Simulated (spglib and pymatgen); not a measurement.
Space group Cccm (No. 66); a = 5.933 Å, b = 10.416 Å, c = 10.461 Å, α = β = γ = 90.00°

```
atom  site  symmetry       x       y       z
----  ----  --------  ------  ------  ------
Eu      4b       222  0.0000  0.5000  0.2500
Al      8l       ..m  0.0011  0.2391  0.5000
S       8l       ..m  0.2667  0.0873  0.0000
S       8k       ..2  0.2500  0.2500  0.3368
```

Problem. Which lines does a powder of this crystal give with Ag Kα radiation (λ = 0.560885 Å)?

Solution. Simulated powder pattern, Ag Kα, λ = 0.560885 Å (kinematic, ideal powder, no thermal factors, no anomalous dispersion; the 30 strongest lines at most, above 1 %, up to 2θ = 30°):

| 2θ (°) | d (Å) | I/Imax (%) | hkl |
|---|---|---|---|
| 6.24 | 5.155 | 100 | (110) |
| 8.72 | 3.691 | 40 | (022) |
| 8.76 | 3.672 | 86 | (112) |
| 10.74 | 2.997 | 31 | (130) |
| 11.14 | 2.888 | 22 | (113) |
| 11.17 | 2.881 | 22 | (131) |
| 12.31 | 2.615 | 23 | (004) |
| 12.36 | 2.604 | 22 | (040) |
| 12.38 | 2.600 | 33 | (132) |
| 12.48 | 2.580 | 14 | (202) |
| 12.49 | 2.578 | 15 | (220) |
| 13.78 | 2.337 | 17 | (024) |
| 13.81 | 2.332 | 30 | (114) |
| 13.82 | 2.331 | 18 | (042) |
| 13.93 | 2.312 | 86 | (222) |
| 16.36 | 1.970 | 21 | (134) |
| 16.44 | 1.962 | 13 | (204) |
| 16.48 | 1.957 | 12 | (240) |
| 17.53 | 1.840 | 20 | (152) |
| 17.71 | 1.821 | 19 | (312) |
| 19.53 | 1.653 | 14 | (026) |
| 19.55 | 1.652 | 11 | (116) |
| 19.60 | 1.648 | 13 | (062) |
| 19.78 | 1.633 | 9.2 | (332) |
| 20.62 | 1.567 | 31 | (244) |
| 21.80 | 1.483 | 9.0 | (400) |
| 22.39 | 1.444 | 9.5 | (226) |
| 22.45 | 1.440 | 9.3 | (262) |
| 26.35 | 1.230 | 10 | (066) |
| 29.96 | 1.085 | 10 | (284)+(318) |

Coordinates from mp-1103889 of the Materials Project (computed, not measured). Analysis: spglib and pymatgen, 0.01 Å.
